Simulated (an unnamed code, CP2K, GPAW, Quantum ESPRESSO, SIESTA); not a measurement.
## Code comparison for SnO₂ (P1, 6 atoms in the cell)

Self-consistent single point, at a second geometry (atoms moved at random). First geometry:

```
CELL_PARAMETERS angstrom
      4.79135     0.00000     0.00000
      0.00000     4.86999     0.00000
      0.00000     0.00000     3.24317
ATOMIC_POSITIONS crystal
  Sn 0.50000 0.50000 0.50000
  Sn 0.00000 0.00000 0.00000
  O  0.29185 0.32104 0.00000
  O  0.70815 0.67896 0.00000
  O  0.79185 0.17896 0.50000
  O  0.20815 0.82104 0.50000
```

Second geometry:
```xyz
6
Lattice="4.7914 0.0000 0.0000 0.0000 4.8700 0.0000 0.0000 0.0000 3.2432" Properties=species:S:1:pos:R:3 pbc="T T T"
Sn     2.4366     2.3890     1.6929
Sn    -0.0131    -0.0293     0.0414
O      1.3476     1.5783     0.0199
O      3.3761     3.3311    -0.0317
O      3.8116     0.8648     1.5831
O      1.0196     4.0412     1.5590
```

Shared settings, as the unnamed code writes them: kpoints.mp_grid.grid = 5 5 7; scf.occupations.method = fixed. Potentials and cutoffs stand in the table.

```csv
code,model,ΔF from the first geometry (meV/atom),pressure (GPa),largest force (eV/Å),gap on the mesh (eV),cutoff
unnamed code,"PBEsol, default PAW files made with PBE",34.3,-6.35,1.710,0.734,default
SIESTA,"GGA PBEsol, numerical atomic orbitals DZP, PseudoDojo PBEsol standard norm-conserving potentials (rewritten from UPF to PSML)",37.6,-0.65,2.007,0.520,grid 350 Ry
CP2K,"PBEsol, GPW, DZVP-MOLOPT-SR-GTH basis, GTH-PBE potentials (GTH_POTENTIALS)",34.9,2.23,–,0.601,grid 450 Ry
GPAW,"PBEsol, GPAW PAW datasets PBEsol (made by gpaw-setup)",34.1,–,1.697,0.750,950 eV
Quantum ESPRESSO,"PBEsol, GBRV 1.5 ultrasoft (PBESOL) pseudopotentials",34.8,-5.17,1.737,0.735,40 Ry
```

Size of the force on each atom (eV/Å): Sizes of forces hide their directions.

```csv
code,Sn1,Sn2,O3,O4,O5,O6
unnamed code,1.710,1.674,0.643,0.772,0.833,1.350
SIESTA,1.949,2.007,0.673,0.959,0.938,1.533
GPAW,1.697,1.650,0.664,0.764,0.819,1.325
Quantum ESPRESSO,1.737,1.707,0.643,0.786,0.847,1.376
```

A dash marks a value that a program does not give, or that is left out as unsure.

Gaps are read on the mesh.

The spread over the programs that give each value: ΔF from the first geometry within 3.5 meV/atom; pressure within 8.58 GPa; largest force within 0.310 eV/Å; gap on the mesh within 0.230 eV.

SIESTA and CP2K use small atom-centred bases, whose incompleteness enters pressures, forces and empty levels differently from a plane-wave cutoff. The unnamed code's pressure is given at a fixed set of plane waves, as the other plane-wave codes print theirs; with its correction for the finite basis it is -5.49 GPa (the shift of 0.86 GPa shows how far the cutoff is from converged). The pressure of GPAW is left out: its cutoff lies under the one at which its stress was checked. In the pressure, SIESTA (by 5.11) and CP2K (by 7.99) lie more than 1 GPa from the median of the plane-wave programs. In the gap, SIESTA (by 0.215) and CP2K (by 0.134) lie more than 0.12 eV from the median of the plane-wave programs. In the force vectors, SIESTA (by 0.345) lies more than 0.08 eV/Å from the median of the plane-wave programs.

The starting cell comes from a database of computed structures (which also holds hypothetical and non-ambient phases and stackings), without a prior relaxation at this level. Its lattice was rescaled by a random factor within 2.5 % of one. For this run, on top of that: atoms moved at random.

Keys are those of the unnamed code.
